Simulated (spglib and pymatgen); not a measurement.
## K2RbMn2F7: one structure

```
CELL_PARAMETERS angstrom
     -2.14177     2.14177    10.99765
      2.14177    -2.14177    10.99765
      2.14177     2.14177   -10.99765
ATOMIC_POSITIONS crystal
  K  0.31380 0.31380 0.00000
  K  0.68620 0.68620 0.00000
  Rb 0.50000 0.50000 0.00000
  Mn 0.90083 0.90083 0.00000
  Mn 0.09917 0.09917 0.00000
  F  0.40127 0.90127 0.50000
  F  0.59873 0.09873 0.50000
  F  0.90127 0.40127 0.50000
  F  0.09873 0.59873 0.50000
  F  0.19534 0.19534 0.00000
  F  0.80466 0.80466 0.00000
  F  0.00000 0.00000 0.00000
```

### Question
Give the reciprocal lattice vectors (with 2π) and the volume of the Brillouin zone.

### Answer
rows in 1/Å:
```
0.0000  1.4668  0.2857
1.4668  0.0000  0.2857
1.4668  1.4668  0.0000
```

Zone volume 1.229 Å⁻³.

### Question
Reduce the Γ-centred 12×12×12 Monkhorst–Pack mesh by symmetry and time reversal: how many points are left?

### Answer
163 of 1728.

### Question
Give a standard band path and its points in this reciprocal basis.

### Answer
Several could match; the one computed here: the path of Hinuma et al. (seekpath, lattice type tI2): Γ–X, X–P, P–N, N–Γ, Γ–M, M–S, S_0–Γ, X–R, G–M.

| point | k1 | k2 | k3 |
|---|---|---|---|
| Γ | 0.0000 | 0.0000 | 0.0000 |
| X | 0.0000 | 0.0000 | 0.5000 |
| P | 0.2500 | 0.2500 | 0.2500 |
| N | 0.0000 | 0.5000 | 0.0000 |
| M | 0.5000 | 0.5000 | -0.5000 |
| S | 0.2595 | 0.7405 | -0.2595 |
| S_0 | -0.2595 | 0.2595 | 0.2595 |
| R | -0.0190 | 0.0190 | 0.5000 |
| G | 0.5000 | 0.5000 | -0.0190 |

The structure is the DFT-relaxed one (GGA, GGA+U or r2SCAN) of Materials Project entry mp-558227. Analysis: spglib and pymatgen, 0.01 Å.
